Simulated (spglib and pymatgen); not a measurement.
```cif
data_As8Hg32I40
_chemical_formula_sum 'Hg32 As8 I40'
_space_group_name_H-M_alt 'Cmce'
_space_group_IT_number 64
_space_group_name_Hall '-C 2ac 2'
_cell_length_a 12.38946
_cell_length_b 12.51022
_cell_length_c 20.55056
_cell_angle_alpha 90.000
_cell_angle_beta 90.000
_cell_angle_gamma 90.000
loop_
_space_group_symop_operation_xyz
  'x, y, z'
  '-x, -y, -z'
  '-x+1/2, -y, z+1/2'
  'x+1/2, y, -z+1/2'
  'x, -y, -z'
  '-x, y, z'
  '-x+1/2, y, -z+1/2'
  'x+1/2, -y, z+1/2'
  'x+1/2, y+1/2, z'
  '-x+1/2, -y+1/2, -z'
  '-x, -y+1/2, z+1/2'
  'x, y+1/2, -z+1/2'
  'x+1/2, -y+1/2, -z'
  '-x+1/2, y+1/2, z'
  '-x, y+1/2, -z+1/2'
  'x, -y+1/2, z+1/2'
loop_
_atom_site_label
_atom_site_type_symbol
_atom_site_symmetry_multiplicity
_atom_site_Wyckoff_symbol
_atom_site_fract_x
_atom_site_fract_y
_atom_site_fract_z
_atom_site_occupancy
Hg1 Hg 16 g 0.16140 0.10430 0.17220 1
Hg2 Hg 8 f 0.00000 0.44690 0.17070 1
Hg3 Hg 8 f 0.00000 0.26550 0.32910 1
As1 As 8 f 0.00000 0.10600 0.25050 1
I1 I 8 f 0.00000 0.42740 0.41630 1
I2 I 8 f 0.00000 0.28730 0.08250 1
I3 I 16 g 0.32020 0.11100 0.08260 1
I4 I 8 e 0.25000 0.35980 0.25000 1
```

Decompose the zone-centre vibrations into irreducible representations and say which are IR or Raman active.

Point group mmm, 40 atoms in the primitive cell, 120 modes. Γ = 17Ag + 13B1g + 12B2g + 18B3g + 12Au + 18B1u + 17B2u + 13B3u. Acoustic: B1u + B2u + B3u. IR active: 17B1u + 16B2u + 12B3u. Raman active: 17Ag + 13B1g + 12B2g + 18B3g. Silent: 12Au. (Labels as in phonopy's character tables, standard setting.)

The structure is the DFT-relaxed one (GGA, GGA+U or r2SCAN) of Materials Project entry mp-567798. (spglib and pymatgen; tolerance 0.01 Å.)
